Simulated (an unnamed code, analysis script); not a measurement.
Computed results, one entry a study. Some values are withheld and marked by numbers in brackets.

**Energy of spin spirals in EuTiO3**

The structure is cubic, space group Pm-3m (No. 221). Conventional cell: a = 3.905 Å, b = 3.905 Å, c = 3.905 Å, α = 90.00°, β = 90.00°, γ = 90.00°. Nearest to Eu lie 12 O at 2.76 Å. Nearest to Ti lie 6 O at 1.95 Å. Nearest to O lie 2 Ti at 1.95 Å and 4 Eu at 2.76 Å. Farther neighbours and most contacts between anions are not listed.

| Property | Result |
| --- | --- |
| method | PBEsol with U = 6 eV on Eu f and U = 3 eV on Ti d (ortho-atomic projectors), PAW set soft_1 (files made for PBE); spin spirals by the generalised Bloch theorem, no spin–orbit coupling (and 2 further levels or steps) |
| program | unnamed code and analysis script 1 |
| settings of one run | cutoff 420 eV, 8×8×8 k-mesh, Fermi-Dirac occupations, smearing width 0.05 eV, cone angle 90 °, directions locked on, wavevectors 8, starting moments 6.82 0 0 0 0 μB |
| notes | The program’s warnings: symmetry auto disabled. The fit misses by 0.62 % of the energy range, so the shells describe the path well, though few points can’t fix distant couplings. |
| highest frozen magnon on the path | 1.69 meV |
| lowest point of the path | q = 0 |
| highest point | [1] |
| J of the nearest shell | 0.143 meV |
| mean-field temperature | 17.2 K |
| Monte Carlo, heat-capacity peak | 13.7 K |

**Question.** What are the withheld values?

[1] highest point (EuTiO3): 2.96 meV a magnetic atom. No spiral that was run lies below the ferromagnetic state at q = 0, and winding the moments costs up to 2.96 meV a magnetic atom.

Measured cost of this study's runs, whether or not they are used above (unnamed code, EuTiO3, 5 atoms, k-mesh 8×8×8, cutoff 420 eV), all on 2 threads of Arm Neoverse V1, shared host:

| run | level | runs | wall time |
| --- | --- | --- | --- |
| SCF | PBEsol+U, spin-polarised | 2 | 11 to 12 s each |
| SCF, from a saved state | PBEsol+U, spin spiral | 8 | 9.8 to 18 min each |

Each time is that of one step. Some steps read the files of earlier runs, which need not all be listed here.

[Hosts, paths, dates, database ids (printed as entryN), source tags and the programs' standing remarks are cut or masked in the printed files.]
